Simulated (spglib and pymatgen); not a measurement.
# BaNd$_{2}$CuO$_{5}$ structure problem

```cif
data_Ba2Cu2Nd4O10
_chemical_formula_sum 'Ba2 Nd4 Cu2 O10'
_space_group_name_H-M_alt 'P4/mbm'
_space_group_IT_number 127
_space_group_name_Hall '-P 4 2ab'
_cell_length_a 6.76579
_cell_length_b 6.76579
_cell_length_c 5.88366
_cell_angle_alpha 90.000
_cell_angle_beta 90.000
_cell_angle_gamma 90.000
loop_
_atom_site_label
_atom_site_type_symbol
_atom_site_symmetry_multiplicity
_atom_site_Wyckoff_symbol
_atom_site_fract_x
_atom_site_fract_y
_atom_site_fract_z
_atom_site_occupancy
Ba1 Ba 2 a 0.00000 0.00000 0.00000 1
Nd1 Nd 4 h 0.17322 0.32678 0.50000 1
Cu1 Cu 2 d 0.00000 0.50000 0.00000 1
O1 O 8 k 0.36107 0.13893 0.24333 1
O2 O 2 b 0.50000 0.50000 0.50000 1
```

Problem. With the formal charges Ba +2, Nd +3, Cu +2, O -2, give the electrostatic site potentials and the Ewald energy per formula unit.

Solution. Ewald energy -232.62 eV per BaNd2CuO5 (-22445 kJ/mol). Potentials: Ba (2a) -17.79 V, Nd (4h) -29.16 V, Cu (2d) -25.56 V, O (8k) 20.65 V, O (2b) 19.21 V (zero of potential: the cell average). This is the point-charge term alone, without repulsion, polarisation or covalency.

The structure is the DFT-relaxed one (GGA, GGA+U or r2SCAN) of Materials Project entry mp-6704. (spglib and pymatgen; tolerance 0.01 Å.)
